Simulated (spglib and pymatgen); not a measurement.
TaPRh in Pnma

Space group Pnma (No. 62); a = 6.3115 Å, b = 3.7819 Å, c = 7.2128 Å, α = β = γ = 90.00°

| atom | site | symmetry | x | y | z |
|---|---|---|---|---|---|
| Ta | 4c | .m. | 0.0306 | 0.2500 | 0.1667 |
| P | 4c | .m. | 0.2378 | 0.7500 | 0.3744 |
| Rh | 4c | .m. | 0.1482 | 0.2500 | 0.5644 |

Q: What layers does a cut along (010) meet, and what is the surface unit cell?

A: Surface mesh 6.312 Å × 7.213 Å, angle 90.0°, area 45.52 Å². The stacking repeats (up to a lateral shift) every 3.782 Å. Layers (atoms within 0.1 Å grouped), per mesh:

```csv
layer,height (Å),atoms,gap to next (Å)
1,0.00,P2 Rh2 Ta2,1.89
2,1.89,P2 Rh2 Ta2,1.89
```

Structure: Materials Project mp-1095548, relaxed with DFT. Analysis: spglib and pymatgen, 0.01 Å.
